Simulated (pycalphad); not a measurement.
CALPHAD calculation (pycalphad, COST 507 light-alloy database (1999)), 1 atm. The data set is of 1999 and partly superseded. Phase fractions are per mole of atoms. Diffusion is slow at the low end, where real alloys seldom reach equilibrium.

Q: Give the equilibrium state of Mg-0.7016Cu-1.842Al (wt.%) at 97 °C.

A: 
```
T = 370.00 K, P = 101325 Pa, N = 1 mol of atoms
G = -12551 J/mol, H = 1641 J/mol, S = 38.36 J/(mol K)  (SER reference)
chemical potentials (J/mol): Mg -12309, Cu -68409, Al -17727
phase             fraction      x(Mg)      x(Cu)      x(Al)
HCP_A3              0.9778     0.9939   9.58e-12     0.0061
TAU                 0.0222     0.3963     0.1216     0.4821
```

Q: Give the equilibrium state of Mg-0.7016Cu-1.842Al (wt.%) at 477 °C.

A: hcp, fraction 0.993, with 0.02 Cu, 1.6 Al wt.%; LAVES_C15, fraction 0.007, with 60.6 Cu, 19.1 Al wt.%.

Database names, with the compositions (at.%) that they take in these runs: LAVES_C15: Cu 37-39 Mg 33 Al 28; TAU: Al 47-49 Mg 40 Cu 11-13. HCP_A3 is hcp.
